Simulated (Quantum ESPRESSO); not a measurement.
Checking a run of Quantum ESPRESSO on LaAgO2 (P6_3/mmc, 8 atoms in the cell). The aim is a self-consistent single point with DFT, PBEsol, plane waves, GBRV 1.5 ultrasoft (PBESOL) pseudopotentials.

Cell that was meant: a = 3.7256 Å, b = 3.7256 Å, c = 11.9889 Å, α = 90.00°, β = 90.00°, γ = 120.00°.

Part of the input:

```fortran
  tstress = .true.,
/
&system
  ibrav = 0,
  nat = 9,
  ntyp = 3,
  ecutwfc = 40,
  ecutrho = 320,
[...]
O     15.9990  o_pbesol_v1.2.uspp.F.UPF
ATOMIC_POSITIONS alat
La    0.00000000    0.00000000    0.00000000
La    0.00000000    0.00000000    1.60897248
Ag   -0.00000050    0.57735053    0.80448624
Ag    0.50000050    0.28867483    2.41345871
O    -0.00000050    0.57735053    0.27082225
O     0.50000050    0.28867483    2.94712271
O     0.50000050    0.28867483    1.87979472
O    -0.00000050    0.57735053    1.33815023
O    -0.00947950    0.58685083    0.27092522
K_POINTS automatic
5 5 2  0 0 0
CELL_PARAMETERS angstrom
   3.72563800     0.00000000     0.00000000
  -1.86281900     3.22649700     0.00000000
   0.00000000     0.00000000    11.98889800
```

Output, abridged:

```
     G-vector sticks info
     --------------------
     sticks:   dense  smooth     PW     G-vecs:    dense   smooth      PW
   [... lines left out ...]
        k(    2) = (   0.0000000   0.0000000  -0.1553787), wk =   0.0400000
        k(    3) = (   0.0000000   0.2309401   0.0000000), wk =   0.0800000
   [... 23 lines left out ...]

     Dense  grid:    93975 G-vectors     FFT dimensions: (  45,  45, 135)

     Smooth grid:    33265 G-vectors     FFT dimensions: (  30,  30,  96)

     Initial potential from superposition of free atoms

     starting charge      88.9411, renormalised to      90.0000

     negative rho (up, down):  1.522E-01 0.000E+00
     Self-consistent Calculation

     iteration #  1     ecut=    40.00 Ry     beta= 0.50

     negative rho (up, down):  3.229E-02 0.000E+00

     total energy              =    -268.47615962 Ry
     estimated scf accuracy    <      17.06808235 Ry

     iteration #  2     ecut=    40.00 Ry     beta= 0.50

     negative rho (up, down):  3.422E-03 0.000E+00

     total energy              =    -237.13580425 Ry
     estimated scf accuracy    <    1219.82384498 Ry

     iteration #  3     ecut=    40.00 Ry     beta= 0.50

     negative rho (up, down):  1.094E-02 0.000E+00

     total energy              =    -276.23080750 Ry
     estimated scf accuracy    <      10.91600627 Ry

   [... 15 blocks of this kind left out ...]

     iteration # 19     ecut=    40.00 Ry     beta= 0.50

     negative rho (up, down):  6.470E-02 0.000E+00

     total energy              =    -277.47444313 Ry
     estimated scf accuracy    <          4.2E-09 Ry

     iteration # 20     ecut=    40.00 Ry     beta= 0.50

     negative rho (up, down):  6.470E-02 0.000E+00
     End of self-consistent calculation

     the Fermi energy is    12.3685 ev

!    total energy              =    -277.47444313 Ry
     estimated scf accuracy    <          6.3E-10 Ry
     smearing contrib. (-TS)   =      -0.00011747 Ry
     internal energy E=F+TS    =    -277.47432567 Ry

     convergence has been achieved in  20 iterations

     negative rho (up, down):  6.470E-02 0.000E+00

     Forces acting on atoms (cartesian axes, Ry/au):

     atom    1 type  1   force =    -0.00777879    0.00678414   -0.23122877
     atom    2 type  1   force =     0.00000352   -0.00001255   -0.00498073
     atom    3 type  2   force =     0.00449184   -0.00456394    0.27849872
     atom    4 type  2   force =     0.00011241   -0.00012122   -0.00814381
   [... lines left out ...]
     Total force = 11391.263626     Total SCF correction =     0.000103
   [... lines left out ...]

     negative rho (up, down):  6.470E-02 0.000E+00
          total   stress  (Ry/bohr**3)                   (kbar)     P=    38549.87
   0.39106322  -0.39130116  -0.00421601        57527.39   -57562.39     -620.20
  -0.39130116   0.39278587   0.00422628       -57562.39    57780.80      621.71
  -0.00421601   0.00422628   0.00232088         -620.20      621.71      341.41

   JOB DONE.
```

Task: Is this run sound? If not, what is wrong?

Result: The run is not sound. The fault is one atom entered twice. Two nuclei at or near one point give a huge ion-ion repulsion and overlapping cores, and the electron count is too high as well. To fix it, remove the duplicate atom. The run converged in 20 iterations without an error; against the sound input the pressure goes from 5.69 to 3855 GPa and no clean gap remains on the mesh (levels overlap or are partly filled), against 3.14 eV before. The full log also holds: “c_bands:  5 eigenvalues not converged” and “c_bands:  4 eigenvalues not converged”.

The sound input it was made from differs as follows (other fixes are possible):
```diff
-  ibrav = 0,
-  nat = 9,
+  ibrav = 4,
+  A = 3.72563791,
+  C = 11.98889800,
+  nat = 8,
-La    0.00000000    0.00000000    1.60897248
-Ag   -0.00000050    0.57735053    0.80448624
-Ag    0.50000050    0.28867483    2.41345871
-O    -0.00000050    0.57735053    0.27082225
-O     0.50000050    0.28867483    2.94712271
-O     0.50000050    0.28867483    1.87979472
-O    -0.00000050    0.57735053    1.33815023
-O    -0.00947950    0.58685083    0.27092522
+La    0.00000000    0.00000000    1.60897252
+Ag    0.00000000    0.57735027    0.80448626
+Ag    0.50000000    0.28867514    2.41345877
+O     0.00000000    0.57735027    0.27082225
+O     0.50000000    0.28867514    2.94712278
+O     0.50000000    0.28867514    1.87979477
+O     0.00000000    0.57735027    1.33815026
-CELL_PARAMETERS angstrom
-   3.72563800     0.00000000     0.00000000
-  -1.86281900     3.22649700     0.00000000
-   0.00000000     0.00000000    11.98889800
```

With that input, the run converged in 13 iterations: free energy E − TS -12586.3385 eV; top of the valence band (on the code's own zero) 8.92 eV; gap on the k-point mesh 3.14 eV; pressure 5.69 GPa; largest force (vector length) 0.046 eV/Å (DFT, PBEsol, plane waves, GBRV 1.5 ultrasoft (PBESOL) pseudopotentials).

On the sound input: the starting cell comes from a database of computed structures (which also holds hypothetical and non-ambient phases and stackings), without a prior relaxation at this level. Its lattice was rescaled by a random factor within 2.5 % of one. With a pressure of about 6 GPa the cell is away from its equilibrium volume at this level.
